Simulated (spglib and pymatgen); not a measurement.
Sc₂BeB₂Ir₅ structure problem

```
CELL_PARAMETERS angstrom
      9.32082     0.00000     0.00000
      0.00000     9.32082     0.00000
      0.00000     0.00000     2.97358
ATOMIC_POSITIONS crystal
  Sc 0.67645 0.17645 0.00000
  Sc 0.32355 0.82355 0.00000
  Sc 0.82355 0.67645 0.00000
  Sc 0.17645 0.32355 0.00000
  Be 0.00000 0.00000 0.00000
  Be 0.50000 0.50000 0.00000
  B  0.12812 0.62812 0.00000
  B  0.87188 0.37188 0.00000
  B  0.37188 0.12812 0.00000
  B  0.62812 0.87188 0.00000
  Ir 0.20846 0.06818 0.50000
  Ir 0.79154 0.93182 0.50000
  Ir 0.93182 0.20846 0.50000
  Ir 0.06818 0.79154 0.50000
  Ir 0.70846 0.43182 0.50000
  Ir 0.29154 0.56818 0.50000
  Ir 0.43182 0.29154 0.50000
  Ir 0.56818 0.70846 0.50000
  Ir 0.50000 0.00000 0.50000
  Ir 0.00000 0.50000 0.50000
```

Problem. Give the reciprocal lattice vectors (with 2π) and the volume of the Brillouin zone.

Solution. rows in 1/Å:
```
0.6741  0.0000  0.0000
0.0000  0.6741  0.0000
0.0000  0.0000  2.1130
```

Zone volume 0.9602 Å⁻³.

Problem. Reduce the Γ-centred 3×3×8 Monkhorst–Pack mesh by symmetry and time reversal: how many points are left?

Solution. 15 of 72.

Structure: Materials Project mp-1208984, relaxed with DFT. By spglib and pymatgen, symprec 0.01 Å.
